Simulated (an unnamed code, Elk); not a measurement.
An Elk input for a self-consistent single point of LaIn (Cm, 2 atoms in the cell) (DFT, PBEsol, all-electron FP-LAPW, Elk's shipped species files, APW+lo basis with extra local orbitals):

```
tasks
  0

xctype
  22

tforce
  .true.

rgkmax
  8.0

gmaxvr
  18.0

lmaxapw
  10

lmaxo
  8

nxlo
  2

lorbcnd
  .true.

lradstp
  2

nrmtscf
  2.0

lmaxi
  4

swidth
  0.00367493

maxscl
  100

avec
    7.4721282749    0.0000000000    0.0000000000
    0.0000000000    7.4721282749    0.0000000000
    0.0000000000    0.0000000000    7.4721282749

atoms
  2
  'La.in'
  1
  0.5028000000  0.4972370000  0.5045960000    0.0 0.0 0.0
  'In.in'
  1
  -0.0028000000  0.0027630000  -0.0045960000    0.0 0.0 0.0

ngridk
  6 6 6
```

### Question
Translate this input to the unnamed code.

### Answer
One input that does it (others would too):

Input for the unnamed code:
```yaml
# LaIn
crystal:
  lattice:
    - [3.95408000, 0.00000000, 0.00000000]
    - [0.00000000, 3.95408000, 0.00000000]
    - [0.00000000, 0.00000000, 3.95408000]
  atoms:
    - { symbol: La, position: [0.50280000, 0.49723700, 0.50459600] }
    - { symbol: In, position: [-0.00280000, 0.00276300, -0.00459600] }
kpoints:
  mp_grid:
    grid: [6, 6, 6]
hamiltonian:
  xc: pbesol
  pseudopotentials:
    kind: paw
scf:
  occupations:
    method: fermi_dirac
    width: 0.1
output:
  forces: true
  eigenvalues: true
  stress: true
```

Basis, cutoffs, solver keys and any potentials are the target program's own. This input uses DFT, PBEsol, plane waves, default PAW files made with PBE.

The starting cell comes from a database of computed structures (which also holds hypothetical and non-ambient phases and stackings), without a prior relaxation at this level. Its atoms were displaced at random from the sites of space group no. 221.
